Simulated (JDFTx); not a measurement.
TiRe(100) slab cut from bulk TiRe (space group Pm-3m, indices of the conventional cell, lattice of the Materials Project entry mp-2179, not re-optimised): 5 atoms in 5 planes, a 1x1 cell of 9.66 Å² (|a| = 3.108, |b| = 3.108 Å), 5.9 Å between the outermost planes, Re outermost, slab composition Ti2Re3, cell height 22.2 Å, 8×8×1 k mesh, Fermi smearing 0.01 Ha, no spin polarisation. Whether this polymorph is the ambient one wasn't checked. Neither spin polarisation nor a larger cell was tried.

Profiles through the double layer of this slab, charged, in CANDLE, water, 0.5 M KF; PBE, GBRV ultrasoft potentials, plane waves to 20/100 Ha, JDFTx (a modified build). z is the height above the outermost atoms, φ the plane-averaged electrostatic potential energy of an electron (zero in the bulk liquid), ρ_b the bound charge of solvent and ions, s the cavity shape function (0 in the solid, 1 in the liquid).

| z (Å) | n (e/Å³) | s | φ (eV) | ρ_b (10⁻³ e/Å³) |
|---|---|---|---|---|
| 0.98 | 0.1574 | 0.00 | -2.304 | -0.01 |
| 1.44 | 0.0421 | 0.00 | -1.429 | -0.83 |
| 1.90 | 0.0119 | 0.00 | -0.410 | -7.37 |
| 2.36 | 0.0033 | 0.08 | -0.099 | -3.32 |
| 2.83 | 0.0009 | 0.32 | -0.062 | 0.28 |
| 3.29 | 0.0002 | 0.62 | -0.050 | 0.15 |
| 3.75 | 0.0001 | 0.88 | -0.043 | 0.03 |
| 4.21 | 0.0000 | 0.99 | -0.039 | 0.01 |
| 4.68 | 0.0000 | 1.00 | -0.035 | 0.00 |
| 5.14 | 0.0000 | 1.00 | -0.031 | -0.01 |
| 5.60 | 0.0000 | 1.00 | -0.028 | -0.01 |
| 6.06 | 0.0000 | 1.00 | -0.025 | -0.01 |
| 6.53 | 0.0000 | 1.00 | -0.023 | -0.01 |
| 6.99 | 0.0000 | 1.00 | -0.020 | -0.01 |
| 7.45 | 0.0000 | 1.00 | -0.018 | -0.01 |
| 7.91 | 0.0000 | 1.00 | -0.016 | 0.00 |

Task: Is the electrode positively or negatively charged, and roughly by how much?

Result: Positively: σ = 8.3 μC/cm² per face. The liquid's bound charge is of the opposite sign overall, and far from the surface φ decays with the screening length (4.3 Å).
